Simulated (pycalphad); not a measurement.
## Phase fractions of Al-2.4Ta (at.%)

CALPHAD calculation (pycalphad, COST 507 light-alloy database (1999)), 1 atm. These are 1990s assessments: newer ones move some temperatures and phases. Amounts are mole fractions of atoms. Diffusion is slow at the low end, where real alloys seldom reach equilibrium.

```
T (°C)  liquid  AL3M_D022    fcc
------  ------  ---------  -----
1327     1.000          -      -
1277     0.982      0.018      -
1227     0.959      0.041      -
1177     0.943      0.057      -
1127     0.931      0.069      -
1077     0.923      0.077      -
1027     0.917      0.083      -
977      0.913      0.087      -
927      0.910      0.090      -
877      0.907      0.093      -
827      0.906      0.094      -
777      0.905      0.095      -
727      0.905      0.095      -
677      0.904      0.096      -
627          -      0.093  0.907
577          -      0.094  0.906
527          -      0.095  0.905
477          -      0.095  0.905
427          -      0.096  0.904
377          -      0.096  0.904
327          -      0.096  0.904
277          -      0.096  0.904
227          -      0.096  0.904
```

Database names, with the compositions (at.%) that they take in these runs: AL3M_D022: Al 75 Ta 25.
